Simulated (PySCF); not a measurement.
Gas-phase reaction: N2H2 + 3 InCl2 + 5 H ⇌ 2 InCl3.NH3 + InH

Energies from PySCF, thermal terms from the rigid-rotor harmonic-oscillator model, ideal gas at 1 bar. † marks an energy on the PBE0/def2-TZVP geometry and frequencies; other levels use their own. Open shells (unrestricted): InCl2 (multiplicity 2), H (multiplicity 2); the rest are closed-shell singlets. In: scalar-relativistic def2 core potential, no spin-orbit coupling. Adducts (InCl3.NH3) have no counterpoise correction, and HF, PBE, BLYP, B3LYP and PBE0 lack dispersion. InCl2, InCl3.NH3, InH: computed as isolated molecules; such fragments, hydroxides, amides, oligomers or adducts are transient or little studied in the gas.

PBE/def2-SVP gives ΔH°(298 K) = -1630 kJ.

**Question.** What do ωB97X-V/def2-TZVP†, BLYP/def2-TZVP†, r2SCAN/def2-TZVP† give?

**Answer.** ωB97X-V/def2-TZVP†: -1749 kJ; BLYP/def2-TZVP†: -1594 kJ; r2SCAN/def2-TZVP†: -1691 kJ. For scale, ΔH°(298 K) is -1630 kJ at this level, -1750 kJ at ωB97M-V/def2-TZVP†, and runs from -1846 to -1395 kJ over the 16 levels computed († marks an energy on the PBE0/def2-TZVP geometry).
